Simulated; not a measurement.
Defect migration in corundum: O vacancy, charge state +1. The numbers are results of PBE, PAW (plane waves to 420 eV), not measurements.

120-site cell at the relaxed PBE lattice, the Γ point alone, smearing 0.01 eV, spin-polarised, no finite-size correction. Static, classical nuclei. The charge state is imposed; whether it is stable for some Fermi level was not computed. The spin state grew from a typed start, and others were not tried. Forms of the defect that were not tried may lie lower.

Barriers: single points on a 2×2×2 k-point mesh shifted by half a step along c at the bands' geometries (they differ from the bands' own by up to 0.15 eV, and are uncertain by about as much).

Relaxed starting cell (atoms counted from 1):

```
CELL_PARAMETERS angstrom
      9.61750     0.00000     0.00000
     -4.80875     8.32900     0.00000
      0.00000     0.00000    13.12510
ATOMIC_POSITIONS crystal
  Al 0.99907 0.00027 0.35247
  Al 0.99653 0.49569 0.35281
  Al 0.50658 0.99836 0.35752
  Al 0.49856 0.49972 0.35254
  Al 0.33148 0.17644 0.18001
  Al 0.33102 0.66744 0.18591
  Al 0.83460 0.16749 0.18527
  Al 0.83243 0.66575 0.18502
  Al 0.16653 0.33399 0.31535
  Al 0.15515 0.82349 0.32021
  Al 0.66346 0.33228 0.31443
  Al 0.66699 0.83226 0.31509
  Al 0.33239 0.16607 0.48118
  Al 0.33250 0.66538 0.48167
  Al 0.83475 0.16700 0.48289
  Al 0.83127 0.66509 0.48212
  O  0.34614 0.50103 0.24996
  O  0.84578 0.99987 0.25017
  O  0.84497 0.49868 0.25038
  O  0.15304 0.15326 0.24993
  O  0.15146 0.65362 0.25070
  O  0.64489 0.14874 0.24968
  O  0.65199 0.65312 0.24975
  O  0.31907 0.33301 0.41660
  O  0.31917 0.83447 0.41508
  O  0.81648 0.33013 0.41648
  O  0.81960 0.83215 0.41663
  O  0.16556 0.48603 0.41679
  O  0.16665 0.98519 0.41502
  O  0.66468 0.48444 0.41663
  O  0.66962 0.98594 0.41775
  O  0.01344 0.18000 0.41682
  O  0.01130 0.67705 0.41806
  O  0.50905 0.17594 0.41392
  O  0.51298 0.68090 0.41603
  O  0.99874 0.34660 0.25062
  O  0.99961 0.84649 0.25043
  O  0.49768 0.34604 0.24965
  O  0.49607 0.85100 0.25067
  Al 0.33320 0.16634 0.68570
  Al 0.33338 0.66656 0.68597
  Al 0.83321 0.16642 0.68632
  Al 0.83306 0.66626 0.68626
  Al 0.16667 0.33292 0.51946
  Al 0.16601 0.83307 0.52187
  Al 0.66667 0.33312 0.51962
  Al 0.66698 0.83276 0.52002
  Al 0.99983 0.99987 0.64829
  Al 0.99970 0.49957 0.64834
  Al 0.49989 0.99975 0.64828
  Al 0.49954 0.49920 0.64791
  Al 0.16667 0.33350 0.81402
  Al 0.16672 0.83338 0.81462
  Al 0.66669 0.33320 0.81436
  Al 0.66668 0.83334 0.81398
  O  0.17988 0.16567 0.58293
  O  0.18024 0.66652 0.58325
  O  0.67939 0.16593 0.58302
  O  0.67967 0.66581 0.58332
  O  0.48597 0.31874 0.58279
  O  0.48595 0.81978 0.58274
  O  0.98621 0.31957 0.58346
  O  0.98591 0.81953 0.58351
  O  0.15313 0.99988 0.75017
  O  0.15300 0.50017 0.75013
  O  0.65283 0.99989 0.75017
  O  0.65273 0.49960 0.75020
  O  0.00010 0.15312 0.75014
  O  0.99999 0.65306 0.75038
  O  0.49984 0.15294 0.75020
  O  0.50000 0.65312 0.75001
  O  0.34683 0.34667 0.74994
  O  0.34679 0.84680 0.75014
  O  0.84675 0.34661 0.75032
  O  0.84686 0.84660 0.75017
  O  0.33318 0.01318 0.58320
  O  0.33322 0.51336 0.58324
  O  0.83329 0.01329 0.58390
  O  0.83295 0.51306 0.58356
  Al 0.16601 0.33468 0.01819
  Al 0.16619 0.83367 0.01918
  Al 0.66698 0.33437 0.01870
  Al 0.66762 0.83274 0.01742
  Al 0.99982 0.99987 0.85202
  Al 0.00019 0.50053 0.85242
  Al 0.50001 0.99999 0.85206
  Al 0.50000 0.50019 0.85199
  Al 0.33277 0.16668 0.97839
  Al 0.33342 0.66660 0.98067
  Al 0.83408 0.16697 0.98030
  Al 0.83363 0.66683 0.98086
  Al 0.99863 0.99945 0.14785
  Al 0.99870 0.50002 0.14779
  Al 0.50814 0.00129 0.14280
  Al 0.50074 0.50415 0.14749
  O  0.01371 0.33394 0.91699
  O  0.01411 0.83409 0.91741
  O  0.51358 0.33323 0.91711
  O  0.51333 0.83381 0.91729
  O  0.31975 0.48668 0.91673
  O  0.31989 0.98658 0.91716
  O  0.81973 0.48637 0.91711
  O  0.81986 0.98645 0.91643
  O  0.48449 0.16521 0.08542
  O  0.48623 0.66965 0.08385
  O  0.98731 0.16761 0.08372
  O  0.98591 0.66674 0.08375
  O  0.33415 0.32284 0.08224
  O  0.33297 0.82382 0.08645
  O  0.83193 0.31884 0.08434
  O  0.83332 0.81974 0.08351
  O  0.18133 0.01460 0.08534
  O  0.18011 0.51532 0.08370
  O  0.68359 0.01381 0.08260
  O  0.67939 0.51372 0.08356
  O  0.16621 0.18022 0.91682
  O  0.16708 0.68101 0.91754
  O  0.66599 0.17996 0.91763
  O  0.66652 0.68018 0.91685
```
Cell charge +1.
Starting moments (μB, in the order of the record's atoms Al Al Al Al Al Al Al Al Al Al Al Al Al Al Al Al O O O O O O O O O O O O O O O O O O O O O O O Al Al Al Al Al Al Al Al Al Al Al Al Al Al Al Al O O O O O): 0.0 0.0 0.1 0.0 0.1 0.0 0.0 0.0 0.0 0.1 0.0 0.0 0.0 0.0 0.0 0.0 0.0 0.0 0.0 0.0 0.0 0.1 0.0 0.0 0.0 0.0 0.0 0.0 0.0 0.0 0.0 0.0 0.0 0.0 0.0 0.0 0.0 0.0 0.1 0.0 0.0 0.0 0.0 0.0 0.0 0.0 0.0 0.0 0.0 0.0 0.0 0.0 0.0 0.0 0.0 0.0 0.0 0.0 0.0 0.0.

End state 1 differs by these moves (Å; atoms that move under 0.08 Å are left out):

```json
[
 {"atom": "1", "element": "Al", "Δx": "-0.09", "Δy": "0.01", "Δz": "-0.07"},
 {"atom": "3", "element": "Al", "Δx": "-0.09", "Δy": "0.03", "Δz": "-0.07"},
 {"atom": "5", "element": "Al", "Δx": "0.06", "Δy": "-0.08", "Δz": "0.08"},
 {"atom": "10", "element": "Al", "Δx": "0.08", "Δy": "0.01", "Δz": "-0.14"},
 {"atom": "13", "element": "Al", "Δx": "0.04", "Δy": "0.10", "Δz": "0.08"},
 {"atom": "29", "element": "O", "Δx": "1.62", "Δy": "0.12", "Δz": "-2.13"},
 {"atom": "33", "element": "O", "Δx": "0.01", "Δy": "0.09", "Δz": "-0.02"},
 {"atom": "45", "element": "Al", "Δx": "0.05", "Δy": "-0.06", "Δz": "0.03"},
 {"atom": "94", "element": "Al", "Δx": "-0.08", "Δy": "-0.01", "Δz": "0.06"}
]
```

Task: What forward and backward barriers to end state 1 does PBE, PAW give?

Result: forward 2.96 eV, backward 2.96 eV; at the saddle point atom 29 has neighbours Al at 1.78, Al at 2.13, Al at 2.18 Å. The check of the saddle point's order was inconclusive.

End state 2 differs by these moves (Å; atoms that move under 0.08 Å are left out):

```csv
atom,element,Δx,Δy,Δz
3,Al,-0.01,0.10,-0.14
5,Al,0.06,-0.07,0.07
10,Al,-0.01,0.09,-0.14
14,Al,0.06,-0.07,0.07
22,O,0.06,0.06,-0.01
25,O,-0.52,1.37,-2.14
33,O,0.06,0.06,-0.01
```

Task: Estimate the forward and backward barriers to end state 2 that PBE, PAW returns for this input.

Result: forward 3.20 eV, backward 3.20 eV; at the saddle point atom 25 has neighbours 2 Al at 1.67 Å. The program found a first-order saddle point.

End state 3 differs by these moves (Å; atoms that move under 0.08 Å are left out):

| atom | element | Δx | Δy | Δz |
|---|---|---|---|---|
| 3 | Al | -0.07 | 0.00 | -0.07 |
| 4 | Al | -0.01 | 0.07 | 0.07 |
| 5 | Al | 0.02 | -0.18 | 0.00 |
| 10 | Al | 0.06 | 0.07 | -0.06 |
| 11 | Al | 0.13 | -0.01 | 0.08 |
| 17 | O | 0.07 | -0.04 | 0.00 |
| 38 | O | 0.21 | -2.88 | 0.00 |
| 94 | Al | -0.07 | -0.02 | 0.07 |

Task: What forward and backward barriers to end state 3 does PBE, PAW give?

Result: forward 3.84 eV, backward 3.84 eV; at the saddle point atom 38 has neighbours Al at 1.70, Al at 1.97 Å. The program found a first-order saddle point.
